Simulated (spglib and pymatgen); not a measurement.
**Er$_{2}$SiO$_{5}$ structure problem**

Input:

```xyz
32
Lattice="9.0190 0.0000 0.0000 0.0000 6.6897 0.0000 -1.5429 0.0000 6.4313" Properties=species:S:1:pos:R:3 pbc="T T T"
Er     3.8119     5.8796     1.7313
Er     3.6643     0.8101     4.7000
Er     4.4357     2.5347     1.4843
Er     3.0404     4.1550     4.9469
Er     7.7301     2.4090     0.1923
Er    -0.2539     4.2807     6.2390
Er     0.5175     5.7538     3.0233
Er     6.9586     0.9359     3.4079
Si     7.1826     6.0622     0.0797
Si     0.2936     0.6275     6.3515
Si     1.0650     2.7174     3.1359
Si     6.4111     3.9723     3.2954
O      4.8377     0.8061     2.7751
O      2.6385     5.8836     3.6562
O      3.4099     4.1510     0.4405
O      4.0662     2.5387     5.9907
O      8.0827     4.7397     0.0720
O     -0.6066     1.9500     6.3592
O      0.1649     1.3948     3.1436
O      7.3113     5.2949     3.2877
O      4.0283     5.7391     6.3142
O      3.4479     0.9506     0.1170
O      2.6764     2.3942     3.3327
O      4.7997     4.2955     3.0986
O      6.6293     2.9107     2.0439
O      0.8468     3.7790     4.3874
O      1.6183     6.2555     1.1718
O      5.8578     0.4342     5.2595
O      6.6952     2.9482     4.5173
O      0.7810     3.7415     1.9139
O      0.0095     6.2930     5.1296
O      7.4666     0.3967     1.3017
```

Q: Find the space group, the conventional cell and the occupied Wyckoff positions.

A: Monoclinic, point group 2/m, Pearson symbol mP32; the primitive cell holds 32 atoms. Sites, in one of the equivalent choices of origin:

Space group P2₁/c (No. 14); a = 9.019 Å, b = 6.690 Å, c = 6.614 Å, α = γ = 90.00°, β = 103.49°

```tsv
atom	site	symmetry	x	y	z
Er	4e	1	0.5313	0.3789	0.2308
Er	4e	1	0.8622	0.3601	0.0299
Si	4e	1	0.2015	0.4062	0.4876
O	4e	1	0.3898	0.6205	0.0685
O	4e	1	0.1019	0.2085	0.4888
O	4e	1	0.3854	0.1421	0.0182
O	4e	1	0.2106	0.9351	0.1822
O	4e	1	0.1375	0.5593	0.2976
```

The structure is the DFT-relaxed one (GGA, GGA+U or r2SCAN) of Materials Project entry mp-16993. By spglib and pymatgen, symprec 0.01 Å.
